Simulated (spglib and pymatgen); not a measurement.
Simulated powder pattern, Co Kα, λ = 1.79026 Å (kinematic, ideal powder, no thermal factors, no anomalous dispersion; the 14 strongest lines at most, above 1 %, up to 2θ = 90°):

| 2θ (°) | I/Imax (%) |
|---|---|
| 16.76 | 25 |
| 20.05 | 33 |
| 20.30 | 17 |
| 33.63 | 45 |
| 33.90 | 100 |
| 34.21 | 25 |
| 34.43 | 50 |
| 48.43 | 21 |
| 48.50 | 20 |
| 48.73 | 32 |
| 48.98 | 19 |
| 49.45 | 16 |
| 60.32 | 18 |
| 71.35 | 13 |

Question: Which structure gives this pattern?
A. Sr4BiO7, P2₁ (No. 4), a = 7.0487 Å, b = 6.1882 Å, c = 9.4222 Å, α = γ = 90.00°, β = 101.26°
B. SrBiO3, P2₁/c (No. 14), a = 5.9550 Å, b = 6.1441 Å, c = 10.3799 Å, α = γ = 90.00°, β = 124.97°
C. Sr2Tl2O5, Cmc2₁ (No. 36), a = 3.5228 Å, b = 11.5482 Å, c = 13.9411 Å, α = β = γ = 90.00°
D. Sr5(InBi3)2, Pbam (No. 55), a = 7.9219 Å, b = 24.9467 Å, c = 4.7818 Å, α = β = γ = 90.00°

Answer: A, Sr4BiO7, P2₁ (No. 4), a = 7.0487 Å, b = 6.1882 Å, c = 9.4222 Å, α = γ = 90.00°, β = 101.26°

Other candidates: SrBiO3, DFT-relaxed, Materials Project mp-29164; Sr5(InBi3)2, DFT-relaxed, Materials Project mp-640825; Sr2Tl2O5, DFT-relaxed, Materials Project mp-1218526.

Structure: Materials Project mp-1191534, relaxed with DFT. Worked out with spglib and pymatgen to 0.01 Å.
